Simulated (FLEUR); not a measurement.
# How far to go with the basis cutoff: KBr (I4mm, 2 atoms in the cell)

```yaml
crystal:
  lattice:
    - [0.00000, 3.28350, 3.28350]
    - [3.28350, 0.00000, 3.28350]
    - [3.28350, 3.28350, 0.00000]
  atoms:
    - { symbol: K, position: [0.00761, 0.00761, 0.99239] }
    - { symbol: Br, position: [0.50000, 0.50000, 0.50000] }
```

Computed with PBE, all-electron FLAPW (FLEUR), scalar-relativistic valence in FLEUR.

Base settings: Kmax = 3.8 1/bohr; GmaxXC = 13.3 1/bohr; xcFunctional = pbe; jspins = 1; l_soc = F; mode = hist; fermiSmearingEnergy = 0.00036749 Htr; mesh (inpgen div1-3) = 3 3 3; inpgen gamma flag = false; Gmax = 13.3 1/bohr.

Moved along: Gmax, GmaxXC.

The second cell is the first with its lattice scaled by 0.98.

The mesh stays at the base's, so the ladder's end is converged at best in this setting alone.

Only quantities that move along the ladder and can be compared are tabulated.

The starting cell has typed, rounded lattice constants, without a prior relaxation at this level. Its lattice was rescaled by up to half a per cent. One atom was moved a little off its site on purpose. Values depend on the basis (sphere radii, cutoffs, local orbitals), which need not be converged.

```csv
Kmax,free energy less the last step's (meV/atom),energy of the compressed cell less the first (meV/atom),largest difference of a force vector from the last step's (eV/Å),gap on the mesh (eV)
2.25 1/bohr,370.47,45.67,0.016,4.698
2.4 1/bohr,186.14,36.60,0.009,4.651
2.55 1/bohr,79.13,23.67,0.013,4.617
2.69 1/bohr,45.40,27.62,0.006,4.607
2.82 1/bohr,26.81,21.51,0.007,4.600
2.94 1/bohr,15.79,23.71,0.003,4.594
3.18 1/bohr,6.06,22.21,0.003,4.585
3.4 1/bohr,2.44,22.46,0.001,4.578
3.6 1/bohr,1.40,22.24,0.001,4.576
3.8 1/bohr,0.84,22.25,0.001,4.571
3.99 1/bohr,0.56,22.17,0.001,4.570
4.16 1/bohr,0.41,22.15,0.001,4.569
4.42 1/bohr,0.24,22.12,0.001,4.566
4.65 1/bohr,0.13,22.10,0.000,4.565
5.03 1/bohr,0.00,22.05,0.000,4.564
```

State of the gap on the mesh at the end of the ladder: still drifting one way, by 0.002 eV over the last two steps, so the last step is no safe reference.

Coarsest Kmax that holds the forces within 0.01 eV/Å of the last step, with all finer ones: 2.69 1/bohr; the step before is off by 0.013 eV/Å.

Coarsest Kmax that holds the energy of the compressed cell less the first within 1 meV/atom of the last step, with all finer ones: 3.18 1/bohr; the step before is off by 1.7 meV/atom.

The energy difference between the two cells stays within 1 meV/atom of the last step's from 3.18 1/bohr on, the total only from 3.8 1/bohr on: much of the error is common to both cells and cancels.
